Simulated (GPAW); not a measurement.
Band structure of SrCa₃ (P1, 4 atoms in the cell).

```
SrCa3
1.0
    0.00000     4.51788     4.51788
    4.51788     0.00000     4.51788
    4.51788     4.51788     0.00000
Sr Ca
1 3
Direct
  0.00502   0.99748   0.99525
  0.23970   0.25792   0.24915
  0.75125   0.74340   0.75151
  0.50403   0.50120   0.50409
```

Method: LDA (Perdew-Wang 92), GPAW PAW datasets LDA (gpaw-data 1.0.1) (plane waves; GPAW 25.7.0).

Settings: mode = pw; ecut = 550 eV; xc = LDA; kpts = 3 3 3; mesh shift (steps) = 0 0 0; occupations.name = methfessel-paxton; occupations.width = 0.2 eV; occupations.order = 0; nbands = -12; convergence.density = 1e-05 e/electron; symmetry.symmorphic = false; symmetry.tolerance = 0.0005; maxiter = 150; bandpath_npoints = 40.

The starting cell comes from a database of computed structures (which also holds hypothetical and non-ambient phases and stackings), without a prior relaxation at this level. Its atoms were displaced at random from the sites of space group no. 225.

Levels in eV from the Fermi level, bands 17 to 24:
| point | 17 | 18 | 19 | 20 | 21 | 22 | 23 | 24 |
|---|---|---|---|---|---|---|---|---|
| Γ | -3.94 | -0.01 | -0.01 | 0.19 | 0.20 | 0.20 | 0.43 | 0.43 |
| X | -2.00 | -1.92 | -1.05 | -0.87 | 0.05 | 0.06 | 1.17 | 1.19 |
| W | -1.66 | -1.58 | -1.57 | -1.46 | 0.60 | 0.63 | 0.65 | 0.81 |
| K | -1.83 | -1.74 | -1.72 | -0.70 | 0.02 | 0.65 | 0.91 | 1.01 |
| L | -2.43 | -2.38 | 0.03 | 0.03 | 0.27 | 0.27 | 0.59 | 0.68 |
| U | -1.84 | -1.73 | -1.71 | -0.70 | 0.02 | 0.66 | 0.91 | 1.01 |

Bands cross the Fermi level along this path, so the cell is metallic at this level.
